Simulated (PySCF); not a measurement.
Vertical excitations of a molecule C4H4BrF from PySCF 2.14.0 with TDDFT-ωB97X/def2-SVPD, as energy in eV (oscillator strength): 5.07 (0.000), 5.32 (0.001), 5.99 (0.012), 6.38 (0.012), 6.86 (0.001), 7.01 (0.943), 7.08 (0.008), 7.64 (0.014), 7.86 (0.101), 8.12 (0.002). Lowest triplet (TDA): 4.10 eV. Geometry optimised at r2SCAN-D4/def2-SVP. The values are those of a single conformer.

Pick the molecule that these values belong to.
A) CC(Br)=C=CF
B) C=C(F)/C=C\Br
C) C=C/C(F)=C/Br
D) C=C(F)C(=C)Br

A, CC(Br)=C=CF
